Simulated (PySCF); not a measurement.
ReO3Cl, SMILES [Cl][Re](=[O])(=[O])=[O], multiplicity 1. Coordinates come from a PBE-D3(BJ)/def2-SVP optimisation. The spin state was assumed, not searched. The isomer is the one that the SMILES or the coordinates give; other isomers of the formula were not compared. The def2 effective core potentials stand for the cores of Re; spin–orbit coupling is left out.

### Question
Give the equilibrium geometry at PBE-D3(BJ)/def2-SVP (PySCF confirms it by a frequency run) as Cartesian coordinates in Å, and its point group. (An estimate is asked for; the answer gives what the named calculation found.)

### Answer
point group C3v.
```xyz
5

Re     0.0000     0.0000    -0.2078
O     -1.3922    -0.8038    -0.8065
O      0.0000     1.6076    -0.8065
O      1.3922    -0.8038    -0.8065
Cl     0.0000     0.0000     2.0552
```
